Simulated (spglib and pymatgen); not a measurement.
A powder of LaAlH$_{6}$ is trigonal.

Simulated powder pattern, Ag Kα, λ = 0.560885 Å (kinematic, ideal powder, no thermal factors, no anomalous dispersion; the 18 strongest lines at most, above 1 %, up to 2θ = 30°):

```csv
2θ (°),I/Imax (%)
7.66,76
9.88,100
11.72,64
12.51,22
15.35,31
15.96,28
17.15,23
18.28,42
18.30,17
19.83,16
21.28,11
21.33,13
23.09,19
23.56,9.1
25.60,15
26.33,13
27.10,12
29.28,9.3
```

Question: Index the lines and give the lattice centring and cell parameters.

Answer: Centring R, a = 6.5160 Å, b = 6.5160 Å, c = 6.2914 Å, α = 90.00°, β = 90.00°, γ = 120.00°. Lines: 7.66° (1 0 -1 1), 9.88° (1 1 -2 0), 11.72° (0 1 -1 2), 12.51° (0 2 -2 1), 15.35° (2 0 -2 2), 15.96° (2 1 -3 1), 17.15° (3 0 -3 0), 18.28° (1 2 -3 2), 18.30° (1 1 -2 3), 19.83° (2 2 -4 0), 21.28° (1 3 -4 1), 21.33° (1 0 -1 4), 23.09° (3 1 -4 2), 23.56° (0 2 -2 4), 25.60° (2 1 -3 4), 26.33° (4 1 -5 0), 27.10° (2 3 -5 2), 29.28° (1 3 -4 4). The structure behind the pattern has space group R-3m, hexagonal axes (No. 166); the lines alone need not fix it.

Structure: Materials Project mp-1079283, relaxed with DFT. (spglib and pymatgen; tolerance 0.01 Å.)
